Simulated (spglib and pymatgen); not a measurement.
Space group I4/mmm (No. 139); a = 6.8438 Å, b = 6.8438 Å, c = 5.9738 Å, α = 90.00°, β = 90.00°, γ = 90.00°

```csv
atom,site,symmetry,x,y,z
Ba,2a,4/mmm,0.0000,0.0000,0.0000
P,8j,m2m.,0.0000,0.2262,0.5000
Pd,4d,-4m2,0.0000,0.5000,0.2500
```

Question: Do the factor-group analysis of the Γ-point phonons.

Answer: Point group 4/mmm, 7 atoms in the primitive cell, 21 modes. Γ = A1g + A2g + 2B1g + B2g + 2Eg + 3A2u + B2u + 4Eu. Acoustic: A2u + Eu. IR active: 2A2u + 3Eu. Raman active: A1g + 2B1g + B2g + 2Eg. Silent: A2g + B2u. (Labels as in phonopy's character tables, standard setting.)

Structure: Materials Project mp-28895, relaxed with DFT. Worked out with spglib and pymatgen to 0.01 Å.
